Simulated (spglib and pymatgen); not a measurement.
## Tl$_{4}$SnSe$_{3}$: one structure

A powder of Tl4SnSe3 is tetragonal.

Simulated powder pattern, Co Kα, λ = 1.79026 Å (kinematic, ideal powder, no thermal factors, no anomalous dispersion; the 18 strongest lines at most, above 1 %, up to 2θ = 90°):

| 2θ (°) | I/Imax (%) |
|---|---|
| 28.38 | 18 |
| 36.60 | 100 |
| 36.70 | 12 |
| 38.84 | 43 |
| 40.75 | 6.3 |
| 49.20 | 9.2 |
| 49.74 | 6.2 |
| 52.98 | 8.1 |
| 57.48 | 13 |
| 60.51 | 8.1 |
| 63.38 | 6.5 |
| 64.38 | 11 |
| 65.30 | 6.4 |
| 72.56 | 6.0 |
| 74.20 | 21 |
| 75.20 | 7.9 |
| 83.70 | 7.8 |
| 89.60 | 5.9 |

### Question
Index the lines and give the lattice centring and cell parameters.

### Answer
Centring I, a = b = 8.5138 Å, c = 12.9027 Å, α = β = γ = 90.00°. Lines: 28.38° (211), 36.60° (213), 36.70° (114), 38.84° (310), 40.75° (204), 49.20° (006), 49.74° (400), 52.98° (330), 57.48° (413), 60.51° (404), 63.38° (334), 64.38° (316), 65.30° (217), 72.56° (406), 74.20° (523), 75.20° (336), 83.70° (219), 89.60° (543). The structure behind the pattern has space group I4/mcm (No. 140); the lines alone need not fix it.

Structure: Materials Project mp-1105814, relaxed with DFT. Analysis: spglib and pymatgen, 0.01 Å.
